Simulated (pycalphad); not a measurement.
An equivalent pycalphad script:

```python
from pycalphad import Database, equilibrium, calculate, variables as v
import numpy as np
db = Database('COST507.tdb')
comps = ['CR', 'MG', 'VA']
phases = ['BCC_A2', 'HCP_A3', 'LIQUID']
eq = equilibrium(db, comps, phases, {v.X('MG'): 0.139, v.T: np.arange(1650, 349, -50), v.P: 101325, v.N: 1}, output=['HM', 'SM'])
```

Source of the numbers: pycalphad with the COST 507 light-alloy database (1999); pressure 1 atm. No gas phase is included, though pure Mg would boil below 1377 °C. The database dates from 1999; later assessments differ in places, in temperatures and in the compounds included. Amounts are mole fractions of atoms. Diffusion is slow at the low end, where real alloys seldom reach equilibrium.

Results at three of the temperatures:

```
T = 1350.00 K, P = 101325 Pa, N = 1 mol of atoms
G = -60593 J/mol, H = 32800 J/mol, S = 69.18 J/(mol K)  (SER reference)
chemical potentials (J/mol): Cr -58170, Mg -75601
phase             fraction      x(Cr)      x(Mg)
BCC_A2              0.8610     1.0000   4.54e-05
LIQUID              0.1390   0.000304     0.9997
```

```
T = 1150.00 K, P = 101325 Pa, N = 1 mol of atoms
G = -47321 J/mol, H = 25666 J/mol, S = 63.47 J/(mol K)  (SER reference)
chemical potentials (J/mol): Cr -45455, Mg -58878
phase             fraction      x(Cr)      x(Mg)
BCC_A2              0.8610     1.0000   4.95e-05
LIQUID              0.1390   5.84e-05     0.9999
```

```
T = 600.00 K, P = 101325 Pa, N = 1 mol of atoms
G = -17831 J/mol, H = 7753 J/mol, S = 42.64 J/(mol K)  (SER reference)
chemical potentials (J/mol): Cr -17051, Mg -22659
phase             fraction      x(Cr)      x(Mg)
BCC_A2              0.8610     1.0000   4.59e-05
HCP_A3              0.1390   2.72e-05     1.0000
```

Changes of the phase set, refined by bisection:

| T (°C) | phases above | phases below |
|---|---|---|
| 649.8 | BCC_A2 + LIQUID | BCC_A2 + HCP_A3 |

BCC_A2 is bcc; HCP_A3 is hcp.
